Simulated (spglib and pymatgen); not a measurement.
ScF₃ in R-3c

Space group R-3c, hexagonal axes (No. 167); a = b = 5.7028 Å, c = 13.9601 Å, α = β = 90.00°, γ = 120.00°

```tsv
atom	site	symmetry	x	y	z
Sc	6b	-3.	0.0000	0.0000	0.0000
F	18e	.2	0.4766	0.4766	0.2500
```

Problem. How many optical modes are there at Γ, of which symmetry, and which show in IR and Raman spectra?

Solution. Point group -3m, 8 atoms in the primitive cell, 24 modes. Γ = A1g + 2A2g + 3Eg + 2A1u + 3A2u + 5Eu. Acoustic: A2u + Eu. IR active: 2A2u + 4Eu. Raman active: A1g + 3Eg. Silent: 2A2g + 2A1u. (Labels as in phonopy's character tables, standard setting.)

The structure is the DFT-relaxed one (GGA, GGA+U or r2SCAN) of Materials Project entry mp-1078300. Analysis: spglib and pymatgen, 0.01 Å.
